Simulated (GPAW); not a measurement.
Troubleshooting GPAW: a failed run on Mo (P-1, 2 atoms in the cell). The aim is a self-consistent single point with DFT PBE, plane waves, GPAW PAW datasets PBE (gpaw-data 1.0.1).

Cell that was meant: a = 2.8117 Å, b = 2.8117 Å, c = 4.5651 Å, α = 90.00°, β = 90.00°, γ = 120.00°.

Part of the input:

```python
            xc='PBE',
            kpts={'size': (8, 8, 5), 'gamma': True},
            occupations={'name': 'methfessel-paxton', 'width': 0.272, 'order': 0},
            nbands=14,
            convergence={'density': 1e-05},
            symmetry={'symmorphic': False, 'tolerance': 0.0005},
            maxiter=150)
```

The program printed (abridged):

```
     iter     time        total  log10-change:
                         energy   eigst   dens
iter:   1 --:--:--   -22.746396
iter:   2 --:--:--   -22.595063   -0.41  -1.22
iter:   3 --:--:--   -21.261530   -0.16  -1.24
iter:   4 --:--:--   -21.376564   -0.97  -1.98
iter:   5 --:--:--   -22.296548   -0.70  -1.88
iter:   6 --:--:--   -21.253601   -0.87  -1.47
iter:   7 --:--:--   -21.268712   -2.12  -2.33
iter:   8 --:--:--   -21.278184   -2.50  -2.32
iter:   9 --:--:--   -21.259715   -2.28  -2.25
iter:  10 --:--:--   -21.260798   -2.65  -3.01
iter:  11 --:--:--   -21.261351c  -3.07  -3.06
   [... lines left out ...]

Did not converge!

Here are some tips:

1) Make sure the geometry and spin-state is physically sound.
2) Use less aggressive density mixing.
3) Solve the eigenvalue problem more accurately at each scf-step.
4) Use a smoother distribution function for the occupation numbers.
5) Try adding more empty states.
6) Use enough k-points.
7) Don't let your structure optimization algorithm take too large steps.
8) Solve the Poisson equation more accurately.
9) Better initial guess for the wave functions.

See details here:

    https://gpaw.readthedocs.io/documentation/convergence.html
Traceback (most recent call last):
   [... frames left out ...]
gpaw.KohnShamConvergenceError: Did not converge!  See text output for help.
```

Q: Find the mistake and give the fix.

A: The fault is too few bands. Each band holds two electrons without spin (one with spinors), and smearing needs some empty bands above the Fermi level. To fix it, raise the band count or leave it to the default. The run ended unconverged after 150 iterations.

The sound input it was made from differs as follows (other fixes are possible):
```diff
-            nbands=14,
+            nbands=-6,
```

With that input, the run converged in 23 iterations: free energy E − TS (from the program's reference atoms) -21.6407 eV; Fermi level (on the code's own zero) 13.16 eV; largest force (vector length) 0.650 eV/Å (DFT PBE, plane waves, GPAW PAW datasets PBE (gpaw-data 1.0.1)).

On the sound input: the starting cell was generated: these elements placed on a structure prototype, without a prior relaxation; it need not be a known phase or ordering of this composition. Its atoms were displaced at random from the sites of space group no. 194. Spin polarisation is off.
